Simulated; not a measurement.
# Structural relaxation of random alloy of the hcp Co-W line, x = 0.1875 (64 atoms)

How does random alloy of the hcp Co-W line, x = 0.1875 (64 atoms) relax, and what do bonds and levels look like afterwards?

Calculated with an electronic-structure code; Kohn-Sham DFT, PBE, PAW (set soft_2), plane waves.

Most raw output is cut from this account.

## 1. Starting point

The cell holds 64 atoms: 52 Co and 12 W. Its edges and angles: a = 10.178 Å, b = 10.178 Å, c = 8.387 Å, α = 90.0°, β = 90.0°, γ = 120.0°. It derives from Co (hcp Co-W) and W, repeated 4×4×2. Hcp Co-W: 64 atoms, 12 of 64 Co sites given to W at random, cell and internal coordinates interpolated linearly between the end members (Vegard's rule); not relaxed, displaced by a Gaussian of 0.02 Å. Lattice constants are starting values near those of PBE.

Before any run, some limits are plain. The host structure and its lattice constant were typed by rule, without a check against the phase diagram. The levels lack spin–orbit coupling, which is large for the heavy elements here.

## 2. Single point at the start

The forces at the start show how far the geometry lies from a minimum of this functional.

File input.yaml:

```yaml
crystal:
  lattice:
    - [10.17808, 0.0, 0.0]
    - [-5.08904, 8.81448, 0.0]
    - [0.0, 0.0, 8.38712]
  atoms:
    - { symbol: Co, position: [0.0025, 0.99861, 0.99874], spin: 1.7 }
    - { symbol: W, position: [0.08221, 0.16863, 0.24451] }
    - { symbol: W, position: [0.00256, 0.99827, 0.50076] }
    - { symbol: Co, position: [0.0845, 0.16998, 0.74509], spin: 1.7 }
    - { symbol: Co, position: [0.99893, 0.24913, 0.0027], spin: 1.7 }
    - { symbol: W, position: [0.08098, 0.41628, 0.24791] }
    - { symbol: Co, position: [0.00074, 0.25132, 0.49738], spin: 1.7 }
    - { symbol: Co, position: [0.08661, 0.41871, 0.7512], spin: 1.7 }
[... 52 atom lines left out ...]
    - { symbol: Co, position: [0.74786, 0.75071, 0.0012], spin: 1.7 }
    - { symbol: Co, position: [0.83575, 0.91642, 0.24853], spin: 1.7 }
    - { symbol: Co, position: [0.75138, 0.75055, 0.50067], spin: 1.7 }
    - { symbol: Co, position: [0.83451, 0.9193, 0.75088], spin: 1.7 }
magnetization:
  spin_polarized: true
kpoints:
  mp_grid: { grid: [2, 2, 2] }
hamiltonian:
  xc: pbe
scf:
  occupations: { method: fermi_dirac, width: 0.1 }
  lower_state_search: "off"
output:
  forces: true
```

Started as:

```bash
> dft run input.yaml --threads 10 --pin off --max-ram 102400MiB --backend cuda --events-out ev --progress --plain --runs-dir out
```

It took 13 s on 1 × NVIDIA H100 80GB HBM3 with 10 threads of AMD EPYC 7R13 (Zen 3), shared host; peak memory 1.6 GiB; 56 s of CPU time.

That memory is the host's; the program planned up to 26.3 GiB on the GPU.

Read from the output:

```
free energy            : -391169.9596 eV
free energy per atom   : -6112.0306 eV/atom
SCF cycles             : 52
r.m.s. force component : 0.7886 eV/Å
longest force          : 4.05 eV/Å
Fermi energy           : 19.61 eV
total moment           : 56.65 μB
absolute moment        : 67.52 μB
```

The r.m.s. force component of 0.79 eV/Å sets the starting point.

Length of the force by element:

```csv
element,coordination,atoms,mean length of the force (eV/Å),spread,least,most
Co,all,52,0.669,0.341,0.0842,1.45
W,all,12,2.64,0.735,1.51,4.05
```

## 3. Cell and atoms relaxed

The cell is relaxed with the atoms, since the starting lattice needn't suit this functional.

input.yaml: that of step 2 with these lines changed.

```diff
@@ -18 +18,5 @@
   forces: true
+relax:
+  f_tol: 0.04
+  max_steps: 150
+  cell: {}
```

It took 40 s on 1 × NVIDIA H100 80GB HBM3 with 10 threads; peak memory 1.7 GiB; 3.3 min of CPU time.

That memory is the host's; the program planned up to 26.3 GiB on the GPU.

The program notes that the band table was not solved further than the SCF left it.

The steps of the relaxation:

```csv
step,energy less that of the first step (eV),largest force component (eV/Å),pressure (GPa),volume (Å³)
1,0.0000,2.9553,2.95,752.45
2,-3.0468,0.5673,-2.07,759.43
3,-3.4978,0.3223,3.05,740.83
4,-3.6268,0.0962,-0.08,750.75
5,-3.6308,0.0165,0.01,750.51
6*,-3.6309,0.0165,0.01,750.51
```

Relaxation steps marked * repeat the geometry before them on a plane-wave basis chosen anew for their cell, so energy and pressure can jump there.

```csv
cell as run,before,after,change
a (Å),10.178,10.236,+0.6 %
b (Å),10.178,10.271,+0.9 %
c (Å),8.387,8.256,-1.6 %
α (°),90.00,90.16,+0.2 %
β (°),90.00,90.12,+0.1 %
γ (°),120.00,120.16,+0.1 %
volume (Å³/atom),11.76,11.73,-0.3 %
```

The atoms that moved most (Å, as changes of fractional coordinates times the final cell):

```csv
atom,dx,dy,dz,length
W6,-0.039,0.103,-0.167,0.200
W58,-0.129,-0.130,0.016,0.184
W31,0.086,0.062,-0.145,0.179
W11,-0.082,-0.110,0.104,0.172
W27,0.124,-0.085,-0.038,0.155
W3,-0.118,0.046,0.088,0.154
W24,0.050,-0.067,0.128,0.153
Co26,0.099,0.042,-0.094,0.143
```

The relaxation changed the energy by -56.7 meV/atom, and atoms moved by 0.094 Å r.m.s., 0.2 Å at most.

## 4. Distances and neighbours after relaxation

Bonds before and after, by the cutoffs listed below:

```csv
pair,bonds before,bonds after,mean before (Å),mean after (Å),spread before (Å),spread after (Å)
Co-Co,255,255,2.552,2.536,0.026,0.055
Co-W,114,114,2.553,2.567,0.030,0.073
W-W,15,15,2.557,2.705,0.037,0.054
```

Density 11.7 g/cm³, 11.73 Å³ an atom.

g(r), total and by pair (bins of 0.2 Å):

```csv
r (Å),total,Co-Co,Co-W,W-W
2.40,2.06,2.43,1.49,0.00
2.60,6.29,6.33,6.41,4.10
2.80,0.27,0.00,0.38,4.41
3.00,0.00,0.00,0.00,0.00
3.20,0.00,0.00,0.00,0.00
3.40,0.20,0.09,0.40,0.35
3.60,1.71,1.96,1.18,1.61
3.80,0.26,0.11,0.57,0.30
4.00,0.20,0.20,0.18,0.27
4.20,0.53,0.54,0.54,0.45
4.40,3.33,3.56,2.90,2.58
4.60,0.83,0.57,1.21,2.37
4.80,1.66,1.90,1.23,0.91
5.00,1.11,0.91,1.56,0.99
5.20,0.60,0.59,0.64,0.46
5.40,0.02,0.00,0.05,0.14
5.60,0.67,0.65,0.77,0.13
5.80,1.04,1.01,1.14,0.74
6.00,1.10,1.15,1.05,0.68
6.20,0.99,0.88,1.15,1.51
6.40,1.05,1.05,1.11,0.41
6.60,1.42,1.40,1.51,1.23
6.80,2.46,2.58,2.28,1.88
7.00,0.22,0.15,0.36,0.51
7.20,0.40,0.39,0.40,0.56
7.40,0.63,0.66,0.54,0.83
7.60,0.54,0.49,0.64,0.65
7.80,0.96,0.94,1.04,0.75
```

Neighbours by pair of elements; one cutoff, the widest of the pairs' first minima of g(r), serves all pairs of this metal:

```csv
pair A-B,cutoff (Å),bonds,mean length (Å),spread (Å),shortest (Å),B about A,A about B
Co-Co,3.12,255,2.54,0.055,2.42,9.81,9.81
Co-W,3.12,114,2.57,0.073,2.43,2.19,9.5
W-W,3.12,15,2.71,0.054,2.61,2.5,2.5
```

How many atoms have how many bonded neighbours:

```csv
element,mean,12
Co,12,52
W,12,12
```

First main peaks of g(r), for some of the pairs, lie near 2.53 Å (Co-Co), 2.56 Å (Co-W) and 2.70 Å (W-W). Counting bonds as in the table, all Co atoms have 12 and all W atoms have 12 bonded neighbours.

## 5. Single point at the relaxed geometry

One more single point at the end of the walk gives the fuller output and checks the residual forces.

File input.yaml:

```yaml
crystal:
  lattice:
    - [10.23636, -0.02383, -0.0105]
    - [-5.13881, 8.89257, -0.01433]
    - [-0.00865, -0.01863, 8.25599]
  atoms:
    - { symbol: Co, position: [0.9953, 0.99885, 0.99805], spin: 1.7 }
    - { symbol: W, position: [0.08902, 0.1672, 0.23987] }
    - { symbol: W, position: [0.99369, 0.00349, 0.51139] }
    - { symbol: Co, position: [0.08459, 0.16811, 0.75627], spin: 1.7 }
    [... 54 atom lines left out ...]
    - { symbol: Co, position: [0.74044, 0.49086, 0.50389], spin: 1.7 }
    - { symbol: Co, position: [0.82781, 0.66035, 0.75227], spin: 1.7 }
    - { symbol: Co, position: [0.75142, 0.75545, 0.00254], spin: 1.7 }
    - { symbol: Co, position: [0.82731, 0.91764, 0.24814], spin: 1.7 }
    - { symbol: Co, position: [0.7471, 0.75153, 0.4979], spin: 1.7 }
    - { symbol: Co, position: [0.83139, 0.91968, 0.75639], spin: 1.7 }
magnetization:
  spin_polarized: true
kpoints:
  mp_grid: { grid: [2, 2, 2] }
hamiltonian:
  xc: pbe
scf:
  occupations: { method: fermi_dirac, width: 0.1 }
  lower_state_search: "off"
output:
  forces: true
  stress: true
  populations: true
  dos:
    method: { smearing: { sigma: 0.08 } }
    de: 0.05
    projected: { site_lists: { Co: [Co], W: [W] } }
  eigenvalues: true
  write_density: true
  write_potential: true
  volumetric_format: npy
```

Elapsed: 16 s, on 1 × NVIDIA H100 80GB HBM3 with 10 threads; peak memory 2.6 GiB; 70 s of CPU time.

That memory is the host's; the program planned up to 29.3 GiB on the GPU.

The run gave:

```yaml
free_energy: -391173.5905 eV
free_energy_per_atom: -6112.0874 eV/atom
scf_cycles: 53
pressure: 0.01188 GPa
r_m_s_force_component: 0.00438 eV/Å
longest_force: 0.01728 eV/Å
fermi_energy: 19.71 eV
levels_partly_filled_by_over_2_per_cent: 430
total_moment: 54.88 μB
absolute_moment: 65.88 μB
spilling_of_the_projection: 0.01165
```

Magnetic moments by element:

```csv
element,coordination,atoms,mean moment (μB),spread,least,most
Co,all,52,1.15,0.380,0.205,1.73
W,all,12,-0.131,0.0508,-0.204,-0.0285
```

Density of states as counts of states in windows of 1 eV (from the Fermi level), total and the larger projections:

```csv
from (eV),to (eV),total up,total down,Co d,W d,Co s
-14,-10,0.0,0.0,0.0,0.0,0.0
-10,-9,0.1,0.1,0.0,0.0,0.2
-9,-8,1.3,1.5,0.0,0.0,1.9
-8,-7,2.8,2.8,0.1,0.1,3.9
-7,-6,4.7,4.5,0.5,0.5,6.2
-6,-5,15.8,11.3,6.8,6.3,10.9
-5,-4,37.6,21.8,33.7,14.0,8.9
-4,-3,51.1,32.5,63.1,12.4,4.9
-3,-2,69.6,46.9,99.0,9.6,3.4
-2,-1,66.5,63.5,114.0,8.9,2.8
-1,0,48.6,58.4,92.6,8.1,2.9
0,1,21.2,54.5,59.4,10.6,2.7
1,2,16.4,29.5,25.2,13.6,3.4
2,3,14.3,18.5,10.2,14.6,3.7
3,4,10.9,12.1,4.6,8.7,4.2
4,5,8.4,9.2,2.5,4.0,4.0
```

The stored curve holds about 541 of the 1052 electrons; the rest, give or take the few that broadening carries across the Fermi level, lie in deeper levels below its range.

The levels nearest the highest filled one (over half full), pooled over k-points and spins:

```csv
level less the highest filled one (eV),occupation
-0.0115,0.531
-0.0098,0.527
-0.0091,0.525
-0.009,0.525
-0.0065,0.519
0,0.503
0.002,0.498
0.0037,0.493
0.0037,0.493
0.0039,0.493
0.0074,0.484
0.008,0.483
```

Spin density in the ab plane at fractional z = 0.001, with atoms of Co and W within 0.2 Å of it.

Ten even steps from '0' (-0.1 e/Å³) to '9' (4.7 e/Å³), each cell a mean:
```
20000012000001420000253000014
00000000000000000000000000000
00000000000000000000000000000
00000000000000000000000000000
00000000100000131000002100000
00000015400001871000046100000
00000034100001410000131000000
00000000000000000000000000000
00000000000000000000000000000
00000000000000000000000000000
10000001200000021000001000000
51000015400000571000156100004
10000012100001420000263000013
00000000000000000000000000000
00000000000000000000000000000
00000000000000000000000000000
11000000100000121000002100000
72000015400001981000169200004
30000024100003620000264000015
00000000000000000000000000000
00000000000000000000000000000
00000000000000000000000000000
11000001200000121000012100000
72000027400001781000179200004
```
Columns run along a (10.2 Å), rows up along b (10.3 Å). Atoms in or near the plane, at fractional coordinates: Co at (0.00, 0.00), Co at (0.99, 0.25), Co at (0.99, 0.50), W at (0.01, 0.76), Co at (0.25, 0.01), Co at (0.26, 0.25), Co at (0.26, 0.51), Co at (0.25, 0.75), Co at (0.51, 0.00), Co at (0.50, 0.25), Co at (0.51, 0.50), Co at (0.51, 0.76), Co at (0.75, 0.00), Co at (0.75, 0.25) and more.

Electrostatic potential energy in the ab plane at fractional z = 0.001, with atoms of Co and W within 0.2 Å of it. With pseudopotentials it is smooth inside the atoms' cores, unlike the true potential.

Values in eV, 13 rows by 16 columns, each cell a mean:
```
-14  16  10 -22 -12  16  11 -24 -16  15   8 -27 -15  16   5 -30
  8   7  15  17  18  18  19  16  13  14  18  16  14  15  17  13
-40 -21  13   0 -27  -5  18  -6 -35  -8  17  -7 -34  -6  15 -12
-36   1   9 -33 -33   8  10 -30 -26  11   9 -32 -26  11   4 -37
 11  18  15   5  13  18  17  12  17  19  16  11  17  19  12   2
-17   5  20   7 -21  -6  18   9 -18  -6  18   8 -13   4  18   4
-34   9  14 -29 -39   2  14 -29 -40   0   9 -35 -38   6   7 -37
 11  20  15   1  10  20  15  -1   9  19   9  -8   8  19  10  -4
 -1   9  20  17   1   6  19  15  -3   5  19  15  -2   6  19  14
-40   2  16 -21 -43  -6  14 -26 -42  -2  14 -26 -42  -2  12 -29
 -1  19  11 -18  -8  17  10 -17  -3  18   9 -18  -4  18   7 -19
  9  13  19  16   4   8  18  18   8   9  18  17   8  11  18  17
-38  -1  17 -18 -42  -6  17 -14 -41  -9  16 -18 -40  -5  15 -19
```
Columns run along a (10.2 Å; values clipped at the 3rd and 97th percentile), rows up along b (10.3 Å). Atoms in or near the plane, at fractional coordinates: Co at (0.00, 0.00), Co at (0.99, 0.25), Co at (0.99, 0.50), W at (0.01, 0.76), Co at (0.25, 0.01), Co at (0.26, 0.25), Co at (0.26, 0.51), Co at (0.25, 0.75), Co at (0.51, 0.00), Co at (0.50, 0.25), Co at (0.51, 0.50), Co at (0.51, 0.76), Co at (0.75, 0.00), Co at (0.75, 0.25) and more.

The cell holds a total moment of 54.9 μB; no search proves this magnetic order the lowest. Within 0.4 eV of the Fermi level the largest share is Co d (81 % of the projected weight).

The surroundings of Co33, picked at random, nearest first, numbered as they follow in the input and with coordinates relative to it.

```csv
atom,x,y,z,distance (Å),bonds,moment (μB)
Co33,0.00,0.00,0.00,0.00,12,1.47
Co30,-1.34,-0.73,1.96,2.48,12,1.37
Co34,-0.06,1.44,2.02,2.48,12,1.67
Co46,1.22,-0.76,2.04,2.49,12,1.68
Co53,1.24,2.16,-0.03,2.50,12,1.67
Co49,2.51,-0.02,-0.03,2.51,12,1.67
Co45,1.25,-2.19,-0.03,2.52,12,1.45
W32,-1.35,-0.77,-1.99,2.53,12,-0.19
Co48,1.23,-0.71,-2.10,2.53,12,1.31
Co37,-1.32,2.19,-0.05,2.55,12,1.73
Co36,-0.04,1.48,-2.09,2.56,12,1.56
Co17,-2.61,0.04,0.02,2.61,12,1.15
Co29,-1.27,-2.30,0.00,2.62,12,1.10
```

The column of bonds counts only the pairs Co-Co within 3.12 Å, Co-W within 3.12 Å, W-W within 3.12 Å; other neighbours, such as metal atoms beside each other in a compound, aren't counted, and periodic images can show an atom twice.

## 6. Functional r2SCAN (500 eV)

The meta-GGA r2SCAN uses the kinetic energy density as well as the density and its gradient. Besides, the cutoff goes from 420 to 500 eV.

This step: Kohn-Sham DFT, r2SCAN, PAW (set soft_2), plane waves.

input.yaml: that of step 5 with these lines changed.

```diff
@@ -12,3 +12,3 @@
 hamiltonian:
-  xc: pbe
+  xc: r2scan
 scf:
@@ -25,4 +25 @@
   eigenvalues: true
-  write_density: true
-  write_potential: true
-  volumetric_format: npy
```

Elapsed: 28 s, on 1 × NVIDIA H100 80GB HBM3 with 10 threads; peak memory 3 GiB; 1.8 min of CPU time.

That memory is the host's; the program planned up to 31.1 GiB on the GPU.

The program notes that the stability of the SCF solution was not settled.

Geometry and reference: those of the single point at the relaxed geometry.

Forces differ from those of the single point at the relaxed geometry by 178 meV/Å r.m.s.; the pressure by -2.3 GPa. The magnetic state differs (moment 74.7 against 54.9 μB, single sites by up to 0.8 μB), so this needn't be the setting's effect alone.

## 7. Functional PBEsol

PBEsol restores the gradient expansion of exchange for slowly varying densities and usually gives shorter bonds in solids than PBE.

This step: Kohn-Sham DFT, PBEsol, PAW (set soft_2), plane waves.

input.yaml: that of step 6 with these lines changed.

```diff
@@ -12,3 +12,3 @@
 hamiltonian:
-  xc: r2scan
+  xc: pbesol
 scf:
```

The job ended after 14 s (1 × NVIDIA H100 80GB HBM3 with 10 threads; peak memory 2.6 GiB).

That memory is the host's; the program planned up to 29.3 GiB on the GPU.

Geometry and reference: those of the single point at the relaxed geometry.

Forces differ from those of the single point at the relaxed geometry by 20 meV/Å r.m.s.; the pressure by -10.0 GPa.

## 8. What each setting buys

Each row is set against the single point at the relaxed geometry (Kohn-Sham DFT, PBE, PAW (set soft_2), plane waves; r.m.s. force component 0.00438 eV/Å). Times are for 1 × NVIDIA H100 80GB HBM3 with 10 threads of AMD EPYC 7R13 (Zen 3), shared host. The reference's time includes grids, which some other runs skip.

```csv
run,"Δ force, r.m.s. (meV/Å)",Δ pressure (GPa),cycles,time,host memory (GiB),planned on the GPU (GiB),moment (μB)
reference,-,-,53,16 s,2.6,29,54.9
functional r2SCAN (500 eV) †,178,-2.33,48,28 s,3.0,31,74.7
functional PBEsol,19.9,-9.99,48,14 s,2.6,29,54.0
```

† The run ended on another magnetic state or by a fallback minimiser, so its differences needn't be the setting's alone.

## 9. Summary of results

```json
{"energy change in the relaxation": "-56.73 meV/atom", "r.m.s. displacement": "0.094 Å", "largest displacement": "0.2 Å", "free energy per atom": "-6112.0874 eV/atom", "density": "11.66 g/cm³", "pressure": "0.01188 GPa", "r.m.s. force component": "0.00438 eV/Å", "wall time of the 5 DFT runs": "1.8 min"}
```

What this shows: Relaxation lowers the energy by 56.7 meV/atom and moves atoms by 0.094 Å r.m.s.; the r.m.s. force component goes from 0.79 to 0.0044 eV/Å. Displacements are taken in the final cell, so they leave out its strain. By the final cutoffs no bond was broken or made. The cell shrank by 0.3 % in volume. First to last step the energy falls by 3.631 eV, across changes of basis; the largest move, 0.20 Å, is that of W6. The W-W bonds change most in mean length: from 2.557 Å (spread 0.037) to 2.705 Å (spread 0.054). Counting bonds as in the table, all Co atoms have 12 and all W atoms have 12 bonded neighbours. 430 levels are partly filled, by over 2 % (on the run's k-points), as in a metal. The cell holds a total moment of 54.9 μB; no search proves this magnetic order the lowest.

The change to functional PBEsol moves the forces by 20 meV/Å r.m.s. Left aside here: functional r2SCAN (500 eV) (178 meV/Å).

**Limits.** In the spin-polarised runs the search for a state of lower energy was switched off. The run was spin polarised, started with 52 parallel moments, ending at 54.9 μB in the cell; that starting order needn't be the real material's, and it bears on forces, charges and levels.

[Logs are printed without paths, hosts, clocks, repeated set-up lines and the standing remarks that a program may print on its own settings, such as how far it seeks lower states.]

[Hosts, paths, dates, database ids (printed as entryN), source tags and the programs' standing remarks are cut or masked in the printed files.]
